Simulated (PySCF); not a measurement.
Gas-phase reaction: SnH4 + 2 HCl = SnCl2 + 6 H

Computed with PySCF (xtb for GFN2) and rigid-rotor harmonic-oscillator thermochemistry at 1 bar. † marks an energy on the PBE0/def2-TZVP geometry and frequencies; other levels use their own. MP2 and CCSD(T) freeze the core. Open shells (unrestricted): H (multiplicity 2); the rest are closed-shell singlets. GFN2 has no spin-polarisation term. Sn: scalar-relativistic def2 core potential, no spin-orbit coupling. MP2 isn't extrapolated to the basis-set limit. CCSD(T) isn't extrapolated to the basis-set limit.

```
level                ΔH°(298 K), kJ
-------------------  --------------
BLYP/def2-TZVP†                 [?]
CCSD(T)/def2-TZVPP†            1142
GFN2-xTB                        [?]
M06-2X/def2-TZVP†              1073
MP2/def2-SVP†                  1024
MP2/def2-TZVPP†                1050
PBE/def2-SVP                   1042
PBE0/def2-QZVP†                1080
PBE0/def2-TZVP                 1073
ωB97M-V/def2-TZVP†              [?]
ωB97X-V/def2-TZVP†              [?]
```

Task: Complete the blanks.

Result: 
- BLYP/def2-TZVP†, ΔH°(298 K), kJ: 1081
- GFN2-xTB, ΔH°(298 K), kJ: 1232
- ωB97M-V/def2-TZVP†, ΔH°(298 K), kJ: 1120
- ωB97X-V/def2-TZVP†, ΔH°(298 K), kJ: 1120
